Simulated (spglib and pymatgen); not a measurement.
A powder of YbAlCu is hexagonal.

Simulated powder pattern, Fe Kα, λ = 1.93735 Å (kinematic, ideal powder, no thermal factors, no anomalous dispersion; the 18 strongest lines at most, above 1 %, up to 2θ = 90°):

```
2θ (°)  I/Imax (%)
------  ----------
18.15           16
28.16           30
31.71           39
36.78           37
42.92          100
46.95           98
49.33           31
56.49           17
57.77           18
58.23           22
66.25          6.9
67.83           11
69.33           26
70.88           12
76.43           38
79.73           17
85.49           11
86.88          3.6
```

Question: What lattice and cell parameters give these lines?

Answer: Centring P, a = b = 7.0909 Å, c = 3.9820 Å, α = β = 90.00°, γ = 120.00°. Lines: 18.15° (1 0 -1 0), 28.16° (0001), 31.71° (1 1 -2 0), 36.78° (2 0 -2 0), 42.92° (1 1 -2 1), 46.95° (2 0 -2 1), 49.33° (2 1 -3 0), 56.49° (3 0 -3 0), 57.77° (2 1 -3 1), 58.23° (0002), 66.25° (2 2 -4 0), 67.83° (1 1 -2 2), 69.33° (3 1 -4 0), 70.88° (2 0 -2 2), 76.43° (3 1 -4 1), 79.73° (2 1 -3 2), 85.49° (3 0 -3 2), 86.88° (3 2 -5 0). The structure behind the pattern has space group P-62m (No. 189); the lines alone need not fix it.

The structure is the DFT-relaxed one (GGA, GGA+U or r2SCAN) of Materials Project entry mp-1078543. Analysis: spglib and pymatgen, 0.01 Å.
